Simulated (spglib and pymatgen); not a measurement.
**CeAl(CuNi)₂ in Cmmm**

Space group Cmmm (No. 65); a = 5.0925 Å, b = 8.4779 Å, c = 4.1018 Å, α = β = γ = 90.00°

```
atom  site  symmetry       x       y       z
----  ----  --------  ------  ------  ------
Ce      2a       mmm  0.0000  0.0000  0.0000
Al      2c       mmm  0.0000  0.5000  0.5000
Cu      4f     ..2/m  0.2500  0.2500  0.5000
Ni      4i       m2m  0.0000  0.3358  0.0000
```

Question: How many optical modes are there at Γ, of which symmetry, and which show in IR and Raman spectra?

Answer: Point group mmm, 6 atoms in the primitive cell, 18 modes. Γ = Ag + B1g + B3g + Au + 4B1u + 5B2u + 5B3u. Acoustic: B1u + B2u + B3u. IR active: 3B1u + 4B2u + 4B3u. Raman active: Ag + B1g + B3g. Silent: Au. (Labels as in phonopy's character tables, standard setting.)

Coordinates from mp-1226666 of the Materials Project (computed, not measured). Analysis: spglib and pymatgen, 0.01 Å.
